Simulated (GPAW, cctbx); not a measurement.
# ZnS under hydrostatic strain (HSE06): the 111 structure factor

Question: how do the X-ray and electron structure factors of 111 follow the lattice constant, and does the bonding part keep its size?

ZnS (F-43m, 8 atoms in the cube) is run at 7 fixed lattice constants; settings at the smallest: HSE06, 500 eV, 5×5×5 k-points, Fermi–Dirac width 0.02 eV. All densities: GPAW, HSE06, all-electron density rebuilt from PAW with PBE cores, static atoms, no spin–orbit coupling; “free” means superposed spherical PBE atoms. The hybrid runs use crystal symmetry and one coarse mesh, with no separate check of either. F and V are absolute values.

| a (Å) | d (Å) | F free (e) | F crystal (e) | ΔF (e) | V free (V) | V crystal (V) | Δρ at the bond midpoint (e/Å³) |
| --- | --- | --- | --- | --- | --- | --- | --- |
| 5.2320 | 3.0207 | 112.98 | 113.23 | +0.25 | 6.931 | 6.801 | +0.11 |
| 5.3846 | 3.1088 | 113.88 | 114.07 | +0.19 | 6.474 | 6.363 | +0.10 |
| 5.4500 | 3.1466 | 114.24 | 114.41 | +0.17 | 6.291 | 6.187 | +0.10 |
| 5.5208 | 3.1874 | 114.63 | 114.77 | +0.14 | 6.099 | 6.004 | +0.09 |
| 5.5917 | 3.2284 | 115.01 | 115.12 | +0.11 | 5.915 | 5.828 | +0.09 |
| 5.6680 | 3.2724 | 115.41 | 115.49 | +0.08 | 5.724 | 5.646 | +0.08 |

**Problem.** Fit |V(111)| of the crystal against a and predict it at a = 5.3137 Å.

Take x = a − 5.5. Least squares by hand for |V| = A + B·x, n = 6: Σx = -0.15290, Σy = 36.8290, Σx² = 0.124707, Σxy = -1.2585. B = (nΣxy − ΣxΣy)/(nΣx² − (Σx)²) = -2.6483, A = (Σy − BΣx)/n = 6.0707. Residuals: +0.021, -0.013, -0.016, -0.012, 0.000, +0.020 V.

At x = -0.1863 the line gives 6.564 V.

A parabola through the same points has an x² coefficient of +0.7669 (r.m.s. residual 0.000, against 0.015 for the line) and gives 6.562 V.

The withheld run gives 6.562 V: the line misses by +0.002 and the parabola by 0.000 V, on a range of 1.155 V across the series. The line's close hit is chance: its residuals are curved and cross zero near this point. Its full row: a (Å) 5.3137, d (Å) 3.0679, F free (e) 113.47, F crystal (e) 113.68, ΔF (e) +0.22, V free (V) 6.682, V crystal (V) 6.562, Δρ at the bond midpoint (e/Å³) +0.10.

|V| falls by 0.144 V, or 2.3 %, for each per cent of expansion. The bonding part ΔF goes from +0.25 e at the smallest cell to +0.08 e at the largest, so it shrinks as the cell expands. In V it is worth -1.9 to -1.4 %.

Measured cost of this study's runs, whether or not they are used above (ZnS), on shared hosts:

| program | run | level | atoms | k-mesh | cutoff | hardware | runs | wall time |
| --- | --- | --- | --- | --- | --- | --- | --- | --- |
| GPAW | SCF and density | HSE06 | 2 | 5×5×5 | 500 eV | 4 MPI ranks of Arm Neoverse N1 | 5 | 17 to 41 min each |
| cctbx | structure factors | – | – | – | – | 1 thread of Arm Neoverse N1 | 5 | 0.38 to 0.98 s each |
| GPAW | SCF and density | HSE06 | 2 | 5×5×5 | 500 eV | 4 MPI ranks of Arm Neoverse V2 | 1 | 18 min |
| cctbx | structure factors | – | – | – | – | 1 thread of Arm Neoverse V2 | 1 | 0.24 s |
| GPAW | SCF and density | HSE06 | 2 | 5×5×5 | 500 eV | 4 MPI ranks of Arm Neoverse V1 | 1 | 23 min |
| cctbx | structure factors | – | – | – | – | 1 thread of Arm Neoverse V1 | 1 | 0.31 s |

Each time is that of one step. Some steps read the files of earlier runs, which need not all be listed here.
